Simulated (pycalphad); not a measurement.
# Freezing of Zn-Al alloys with rising Al

All values are pycalphad results on the COST 507 light-alloy database (1999) (1 atm), not direct measurements. The data set is of 1999 and partly superseded. Phase fractions are per mole of atoms.

Scheil-Gulliver runs (no diffusion in the solid, steps of 2 K) beside full equilibrium.

```csv
alloy,liquidus (K),"Scheil, half solid (K)","Scheil, 80 % solid (K)","Scheil, invariant end (K)",liquid left at that end,equilibrium solidus (K)
Zn-8.774Al (wt.%),690,at the invariant end,at the invariant end,654,0.73,654
Zn-12.21Al (wt.%),715,at the invariant end,at the invariant end,654,0.59,654
Zn-56.11Al (wt.%),852,819,749,654,0.09,760
```
